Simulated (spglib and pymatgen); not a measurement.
```cif
data_Ba2O16P4Ti2
_chemical_formula_sum 'Ba2 Ti2 P4 O16'
_space_group_name_H-M_alt 'C2/m'
_space_group_IT_number 12
_space_group_name_Hall '-C 2y'
_cell_length_a 8.30811
_cell_length_b 5.25666
_cell_length_c 7.84115
_cell_angle_alpha 90.000
_cell_angle_beta 94.132
_cell_angle_gamma 90.000
loop_
_space_group_symop_operation_xyz
  'x, y, z'
  '-x, -y, -z'
  '-x, y, -z'
  'x, -y, z'
  'x+1/2, y+1/2, z'
  '-x+1/2, -y+1/2, -z'
  '-x+1/2, y+1/2, -z'
  'x+1/2, -y+1/2, z'
loop_
_atom_site_label
_atom_site_type_symbol
_atom_site_symmetry_multiplicity
_atom_site_Wyckoff_symbol
_atom_site_fract_x
_atom_site_fract_y
_atom_site_fract_z
_atom_site_occupancy
Ba1 Ba 2 c 0.50000 0.50000 0.50000 1
Ti1 Ti 2 a 0.00000 0.00000 0.00000 1
P1 P 4 i 0.36665 0.00000 0.20565 1
O1 O 4 i 0.31362 0.00000 0.38833 1
O2 O 8 j 0.47229 0.24066 0.17968 1
O3 O 4 i 0.22596 0.00000 0.06517 1
```

Q: Compute the powder pattern for Mo Kα radiation (λ = 0.71073 Å).

A: Simulated powder pattern, Mo Kα, λ = 0.71073 Å (kinematic, ideal powder, no thermal factors, no anomalous dispersion; the 30 strongest lines at most, above 1 %, up to 2θ = 45°):

```json
[
 {"2θ (°)": "9.18", "I/Imax (%)": "69", "hkl": "(110)"},
 {"2θ (°)": "9.84", "I/Imax (%)": "64", "hkl": "(200)"},
 {"2θ (°)": "10.43", "I/Imax (%)": "20", "hkl": "(002)"},
 {"2θ (°)": "10.74", "I/Imax (%)": "85", "hkl": "(111)"},
 {"2θ (°)": "10.80", "I/Imax (%)": "42", "hkl": "(-2 0 1)"},
 {"2θ (°)": "13.64", "I/Imax (%)": "100", "hkl": "(-1 1 2)"},
 {"2θ (°)": "14.18", "I/Imax (%)": "64", "hkl": "(112)"},
 {"2θ (°)": "14.87", "I/Imax (%)": "13", "hkl": "(202)"},
 {"2θ (°)": "15.54", "I/Imax (%)": "37", "hkl": "(020)"},
 {"2θ (°)": "15.67", "I/Imax (%)": "17", "hkl": "(003)"},
 {"2θ (°)": "16.71", "I/Imax (%)": "61", "hkl": "(310)"},
 {"2θ (°)": "17.84", "I/Imax (%)": "14", "hkl": "(311)"},
 {"2θ (°)": "18.75", "I/Imax (%)": "29", "hkl": "(022)"},
 {"2θ (°)": "18.96", "I/Imax (%)": "22", "hkl": "(-2 2 1)"},
 {"2θ (°)": "19.13", "I/Imax (%)": "14", "hkl": "(203)"},
 {"2θ (°)": "19.16", "I/Imax (%)": "15", "hkl": "(-3 1 2)"},
 {"2θ (°)": "19.75", "I/Imax (%)": "12", "hkl": "(400)"},
 {"2θ (°)": "20.86", "I/Imax (%)": "25", "hkl": "(-2 2 2)"},
 {"2θ (°)": "21.57", "I/Imax (%)": "17", "hkl": "(222)"},
 {"2θ (°)": "22.23", "I/Imax (%)": "13", "hkl": "(-3 1 3)"},
 {"2θ (°)": "22.53", "I/Imax (%)": "17", "hkl": "(-2 0 4)"},
 {"2θ (°)": "23.05", "I/Imax (%)": "17", "hkl": "(402)"},
 {"2θ (°)": "23.24", "I/Imax (%)": "15", "hkl": "(114)"},
 {"2θ (°)": "25.99", "I/Imax (%)": "12", "hkl": "(510)"},
 {"2θ (°)": "26.02", "I/Imax (%)": "15", "hkl": "(-1 3 2)"},
 {"2θ (°)": "26.80", "I/Imax (%)": "19", "hkl": "(-4 2 2)"},
 {"2θ (°)": "27.48", "I/Imax (%)": "16", "hkl": "(-2 2 4)"},
 {"2θ (°)": "27.76", "I/Imax (%)": "13", "hkl": "(314)"},
 {"2θ (°)": "27.79", "I/Imax (%)": "15", "hkl": "(330)"},
 {"2θ (°)": "27.92", "I/Imax (%)": "18", "hkl": "(422)"}
]
```

Coordinates from mp-1214296 of the Materials Project (computed, not measured). By spglib and pymatgen, symprec 0.01 Å.
